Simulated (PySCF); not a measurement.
Gas-phase reaction: CF3 ⇌ 2 F + CF

Method: PySCF energies plus ideal-gas RRHO corrections (1 bar). The comparison is the NASA 1993 polynomial table, which mixes measured and estimated data. After a fit of one offset per element over all species, the range-separated, M06-2X, PBE0/def2-QZVP and CCSD(T)/def2-TZVPP enthalpies, where run, lie to one side of the table for CF (-15 kJ/mol): a fault of the table's entry, another state or a shared error of the levels is possible; this was not checked at source. † marks an energy on the PBE0/def2-TZVP geometry and frequencies; other levels use their own. MP2 freezes the core. 6-31G* has spherical d functions here. Open shells (unrestricted): CF3 (multiplicity 2), F (multiplicity 2, electronic degeneracy 6), CF (multiplicity 2, electronic degeneracy 4). Spin-orbit splitting is ignored; it lowers the true energy and changes the entropy of F, CF. MP2 isn't extrapolated to the basis-set limit; its ΔH°(298 K) is 897.8 kJ in def2-SVP and 915.8 kJ in def2-TZVPP. The harmonic model lacks anharmonicity and excited electronic states, which grow with temperature; levels with a mode under 35 cm⁻¹ are left out. The table's entry may be an old estimate for CF3, CF (not checked at source).

ΔH° and ΔS° at 298 K: table 884 kJ, 265 J/K; HF/6-31G* 590 kJ, 271 J/K; MP2/def2-SVP† 898 kJ, 270 J/K; PBE/def2-SVP 977 kJ, 269 J/K; PBE0/def2-QZVP† 889 kJ, 270 J/K.

Problem. With the heat capacities included, give log10 K at 500, 800, 1400, 1600, 1800 K for each.

Solution. 
```csv
T (K),table,HF/6-31G*,MP2/def2-SVP†,PBE/def2-SVP,PBE0/def2-QZVP†
500,-78.4,-47.4,-79.6,-87.9,-78.7
800,-43.5,-24.1,-44.3,-49.5,-43.7
1400,-18.6,-7.4,-19.0,-22.0,-18.7
1600,-14.5,-4.6,-14.8,-17.4,-14.5
1800,-11.2,-2.4,-11.5,-13.9,-11.3
```
Ten kJ in ΔG° is worth 1.04 decades in K at 500 K and 0.29 at 1800 K. Holding ΔH° and ΔS° at their 298 K values would give -11.8 (table), -3.0 (HF/6-31G*), -12.0 (MP2/def2-SVP†) at 1800 K.
